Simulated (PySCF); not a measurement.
C3H12BN, triplet, at the geometry of the source list (a higher spin typed on purpose: for a closed-shell molecule this is an excited state); BLYP/STO-3G (PySCF).

Here is a job for PySCF.
```python
from pyscf import gto, scf, dft

mol = gto.Mole()
mol.atom = '''
    B     0.73750000    1.03520000    0.98470000
    H     1.90450000    0.92400000    0.77220000
    H     0.32390000    2.11630000    0.70250000
    H     0.44290000    0.70950000    2.09220000
    C     0.28370000    0.31700000   -1.41040000
    N    -0.02000000   -0.02810000   -0.02680000
    C    -1.46080000    0.04080000    0.18640000
    C     0.44840000   -1.38070000    0.25100000
    H    -0.19710000   -0.37960000   -2.10670000
    H     1.36090000    0.29130000   -1.56150000
    H    -0.06310000    1.32760000   -1.61550000
    H    -1.68590000   -0.21350000    1.22000000
    H    -1.99290000   -0.64740000   -0.48030000
    H    -1.80510000    1.05680000    0.00480000
    H    -0.04610000   -2.11190000   -0.39860000
    H     1.52390000   -1.43000000    0.09490000
    H     0.24530000   -1.62730000    1.29110000
'''
mol.basis = 'sto-3g'
mol.spin = 2
mol.verbose = 4
mol.build()

mf = dft.UKS(mol)
mf.xc = 'blyp'
mf.kernel()
```

It wrote (shortened):

```
PySCF version 2.14.0

[INPUT] verbose = 4
[INPUT] num. atoms = 17
[INPUT] num. electrons = 42
[INPUT] charge = 0
[INPUT] spin (= nelec alpha-beta = 2S) = 2
[INPUT] symmetry False subgroup None
[INPUT] Mole.unit = angstrom
[INPUT] Symbol           X                Y                Z      unit          X                Y                Z       unit  Magmom
[...]
nuclear repulsion = 203.414053024147
number of shells = 27
number of NR pGTOs = 111
number of NR cGTOs = 37
basis = sto-3g
ecp = {}

******** <class 'pyscf.dft.uks.UKS'> ********
method = UKS
initial guess = minao
damping factor = 0
level_shift factor = 0
DIIS = <class 'pyscf.scf.diis.CDIIS'>
diis_start_cycle = 1
diis_space = 8
diis_damp = 0
SCF conv_tol = 1e-09
SCF conv_tol_grad = None
SCF max_cycles = 50
direct_scf = True
direct_scf_tol = 1e-13
number electrons alpha = 22  beta = 20
XC library pyscf.dft.libxc version 7.1.2
    S. Lehtola, C. Steigemann, M. J. T. Oliveira, and M. A. L. Marques,  SoftwareX 7, 1–5 (2018)
XC functionals = blyp
    A. D. Becke,  Phys. Rev. A 38, 3098 (1988)
    C. Lee, W. Yang, and R. G. Parr,  Phys. Rev. B 37, 785 (1988)
    B. Miehlich, A. Savin, H. Stoll, and H. Preuss,  Chem. Phys. Lett. 157, 200 (1989)
radial grids:
    Treutler-Ahlrichs [JCP 102, 346 (1995); DOI:10.1063/1.469408] (M4) radial grids

becke partition: Becke, JCP 88, 2547 (1988); DOI:10.1063/1.454033
pruning grids: <function nwchem_prune>
grids dens level: 3
symmetrized grids: False
atomic radii adjust function: <function treutler_atomic_radii_adjust>
small_rho_cutoff = 0
Set gradient conv threshold to 3.16228e-05
tot grids = 188000
init E= -198.647883155997

cycle= 1 E= -197.955562017893  delta_E= 0.692  |g|= 0.255  |ddm|= 3.81

cycle= 2 E= -197.785067243788  delta_E= 0.17  |g|= 0.528  |ddm|= 3.38

cycle= 3 E= -197.955012454659  delta_E= -0.17  |g|= 0.293  |ddm|= 1.33

cycle= 4 E= -198.00446666429  delta_E= -0.0495  |g|= 0.24  |ddm|= 1.48

cycle= 5 E= -198.059090236296  delta_E= -0.0546  |g|= 0.138  |ddm|=  1.7

cycle= 6 E= -198.067147684992  delta_E= -0.00806  |g|= 0.104  |ddm|= 1.12

cycle= 7 E= -198.04310203153  delta_E= 0.024  |g|= 0.181  |ddm|= 1.13

cycle= 8 E= -198.066834203396  delta_E= -0.0237  |g|= 0.112  |ddm|= 1.12

cycle= 9 E= -198.061572608476  delta_E= 0.00526  |g|= 0.123  |ddm|= 0.992

cycle= 10 E= -198.065050700178  delta_E= -0.00348  |g|= 0.111  |ddm|= 0.186

cycle= 11 E= -198.066425162725  delta_E= -0.00137  |g|= 0.106  |ddm|= 0.087

cycle= 12 E= -198.078019289732  delta_E= -0.0116  |g|= 0.0694  |ddm|= 1.02

cycle= 13 E= -198.043453560734  delta_E= 0.0346  |g|= 0.174  |ddm|= 0.936

cycle= 14 E= -198.072319587738  delta_E= -0.0289  |g|= 0.0891  |ddm|= 0.739

cycle= 15 E= -198.081494684405  delta_E= -0.00918  |g|= 0.0561  |ddm|= 0.517

cycle= 16 E= -198.07858596129  delta_E= 0.00291  |g|= 0.0752  |ddm|= 0.437

cycle= 17 E= -198.073493798475  delta_E= 0.00509  |g|= 0.0878  |ddm|= 0.145

cycle= 18 E= -198.068575477979  delta_E= 0.00492  |g|= 0.093  |ddm|= 0.976

cycle= 19 E= -198.060945216362  delta_E= 0.00763  |g|= 0.124  |ddm|=  1.1

cycle= 20 E= -198.078407270855  delta_E= -0.0175  |g|= 0.0645  |ddm|= 0.633

cycle= 21 E= -198.082598244476  delta_E= -0.00419  |g|= 0.05  |ddm|= 0.206

cycle= 22 E= -198.083221229475  delta_E= -0.000623  |g|= 0.0479  |ddm|= 0.136

cycle= 23 E= -198.085895963571  delta_E= -0.00267  |g|= 0.0339  |ddm|= 0.178

cycle= 24 E= -198.084481048566  delta_E= 0.00141  |g|= 0.0385  |ddm|= 0.256

cycle= 25 E= -198.086364477573  delta_E= -0.00188  |g|= 0.0238  |ddm|= 0.174

cycle= 26 E= -198.087398002718  delta_E= -0.00103  |g|= 0.00571  |ddm|= 0.139

cycle= 27 E= -198.08621431778  delta_E= 0.00118  |g|= 0.0237  |ddm|= 0.15

cycle= 28 E= -198.08731749537  delta_E= -0.0011  |g|= 0.00881  |ddm|= 0.164

cycle= 29 E= -198.087293621143  delta_E= 2.39e-05  |g|= 0.00836  |ddm|= 0.0873

cycle= 30 E= -198.087386781349  delta_E= -9.32e-05  |g|= 0.00521  |ddm|= 0.0253

cycle= 31 E= -198.087417793527  delta_E= -3.1e-05  |g|= 0.00353  |ddm|= 0.00984

cycle= 32 E= -198.087436180436  delta_E= -1.84e-05  |g|= 0.00201  |ddm|= 0.00892

cycle= 33 E= -198.087442689009  delta_E= -6.51e-06  |g|= 0.00105  |ddm|= 0.0181

cycle= 34 E= -198.087444605436  delta_E= -1.92e-06  |g|= 0.000476  |ddm|= 0.00344

cycle= 35 E= -198.087444993794  delta_E= -3.88e-07  |g|= 0.000223  |ddm|= 0.00151

cycle= 36 E= -198.087445101114  delta_E= -1.07e-07  |g|= 3.11e-05  |ddm|= 0.00114

cycle= 37 E= -198.087445101781  delta_E= -6.66e-10  |g|= 2.55e-05  |ddm|= 5.18e-05

Extra cycle  E= -198.087442115708  delta_E= 2.99e-06  |g|= 0.00115  |ddm|= 0.00707
SCF not converged.
SCF energy = -198.087442115708 after 50 cycles  <S^2> = 2.0007525  2S+1 = 3.0005016
```

The run did not converge; its last values are not results.
